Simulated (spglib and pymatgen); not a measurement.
Space group Fm-3m (No. 225); a = b = c = 12.044 Å, α = β = γ = 90.00°

| atom | site | symmetry | x | y | z |
|---|---|---|---|---|---|
| Y | 24e | 4m.m | 0.0000 | 0.0000 | 0.2092 |
| Fe | 4b | m-3m | 0.5000 | 0.5000 | 0.5000 |
| Fe | 24d | m.mm | 0.0000 | 0.2500 | 0.2500 |
| Fe | 32f | .3m | 0.3781 | 0.3781 | 0.3781 |
| Fe | 32f | .3m | 0.1760 | 0.1760 | 0.1760 |

### Question
Decompose the zone-centre vibrations into irreducible representations and say which are IR or Raman active.

### Answer
Point group m-3m, 29 atoms in the primitive cell, 87 modes. Γ = 3A1g + 3Eg + 3T1g + 5T2g + 3A2u + 3Eu + 10T1u + 5T2u. Acoustic: T1u. IR active: 9T1u. Raman active: 3A1g + 3Eg + 5T2g. Silent: 3T1g + 3A2u + 3Eu + 5T2u. (Labels as in phonopy's character tables, standard setting.)

The structure is the DFT-relaxed one (GGA, GGA+U or r2SCAN) of Materials Project entry mp-30641. Worked out with spglib and pymatgen to 0.01 Å.
